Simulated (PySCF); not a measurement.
Gas-phase reaction: SnH2 + Cl2 = SnCl2 + H2

Computed with PySCF (xtb for GFN2) and rigid-rotor harmonic-oscillator thermochemistry at 1 bar. † marks an energy on the PBE0/def2-TZVP geometry and frequencies; other levels use their own. All species are closed-shell singlets. B3LYP is the form with VWN-RPA correlation. Sn: scalar-relativistic def2 core potential, no spin-orbit coupling. SnH2: computed as isolated molecules; such fragments, hydroxides, amides, oligomers or adducts are transient or little studied in the gas. The harmonic model lacks anharmonicity and excited electronic states, which grow with temperature; levels with a mode under 35 cm⁻¹ are left out. Soft modes under 120 cm⁻¹ make the harmonic entropy rough for SnCl2.

ΔH° and ΔS° at 298 K: B3LYP/def2-TZVP† -442 kJ, -16 J/K; BLYP/def2-TZVP† -439 kJ, -16 J/K; GFN2-xTB -360 kJ, -14 J/K.

**Question.** With the heat capacities included, give log10 K (1 bar) at 500, 600, 1000, 1200, 1400 K from B3LYP/def2-TZVP†, BLYP/def2-TZVP†, GFN2-xTB.

**Answer.** 
| T (K) | B3LYP/def2-TZVP† | BLYP/def2-TZVP† | GFN2-xTB |
|---|---|---|---|
| 500 | 45.4 | 45.1 | 36.9 |
| 600 | 37.7 | 37.5 | 30.7 |
| 1000 | 22.5 | 22.3 | 18.2 |
| 1200 | 18.7 | 18.6 | 15.1 |
| 1400 | 15.9 | 15.9 | 12.9 |
